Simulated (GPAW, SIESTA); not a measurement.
A GPAW input for a self-consistent single point of CaZn (P1, 2 atoms in the cell) (DFT PBEsol, plane waves, GPAW PAW datasets PBEsol (made by gpaw-setup)):

```python
from ase import Atoms
from ase.units import GPa
from gpaw import GPAW, PW

atoms = Atoms(['Ca', 'Zn'],
              cell=[[1.958990, 1.131023, 4.297053],
                    [-1.958990, 1.131023, 4.297053],
                    [0.000000, -2.262047, 4.297053]],
              scaled_positions=[[-0.003571, -0.002535, -0.005774],
                                [0.503571, 0.502535, 0.505774]],
              pbc=True)

calc = GPAW(mode=PW(800),
            xc='PBEsol',
            kpts=(7, 7, 7),
            occupations={'name': 'methfessel-paxton', 'width': 0.2, 'order': 0},
            nbands=-10,
            convergence={'forces': 0.001},
            symmetry={'symmorphic': False, 'tolerance': 0.0005},
            maxiter=120)

atoms.calc = calc

energy = atoms.get_potential_energy()
print('Energy (eV):', round(energy, 6))
forces = atoms.get_forces()
print('Forces (eV/Ang):')
print(forces.round(5))
stress = atoms.get_stress()
print('Stress (GPa, Voigt):', (stress / GPa).round(4))
```

### Question
Translate this input to SIESTA.

### Answer
One input that does it (others would too):

```
# files in the folder: Ca.psml Zn.psml (PseudoDojo PBEsol standard)
SystemName  CaZn
SystemLabel cazn

NumberOfAtoms                2
NumberOfSpecies              2
%block ChemicalSpeciesLabel
  1 20 Ca
  2 30 Zn
%endblock ChemicalSpeciesLabel
LatticeConstant              1.0 Ang
%block LatticeVectors
     1.958990000    1.131023000    4.297053000
    -1.958990000    1.131023000    4.297053000
     0.000000000   -2.262047000    4.297053000
%endblock LatticeVectors
AtomicCoordinatesFormat      Bohr
%block AtomicCoordinatesAndAtomicSpecies
    -0.003835225    0.011631327   -0.096468609  1
     0.003835225   -0.011632271   12.276848579  2
%endblock AtomicCoordinatesAndAtomicSpecies

XC.functional                GGA
XC.authors                   PBEsol
PAO.BasisSize                DZP
PAO.EnergyShift              0.005 Ry
MeshCutoff                   350 Ry
%block kgrid.MonkhorstPack
    7   0   0  0.0
    0   7   0  0.0
    0   0   7  0.0
%endblock kgrid.MonkhorstPack
OccupationFunction           MP
OccupationMPOrder            0
ElectronicTemperature        200.0 meV

MaxSCFIterations             150
SCF.Mixer.Method             Broyden
SCF.Mixer.Weight             0.2
SCF.Mixer.History            6
SCF.DM.Tolerance             1.0E-05
Diag.ParallelOverK           true
WriteForces                  true
Charge.Mulliken              end
```

Basis settings and potentials, where a program has them, do not carry over. This input uses DFT, GGA PBEsol, numerical atomic orbitals DZP, PseudoDojo PBEsol standard norm-conserving potentials (rewritten from UPF to PSML).

The starting cell comes from a database of computed structures (which also holds hypothetical and non-ambient phases and stackings), without a prior relaxation at this level. Its atoms were displaced at random from the sites of space group no. 166.
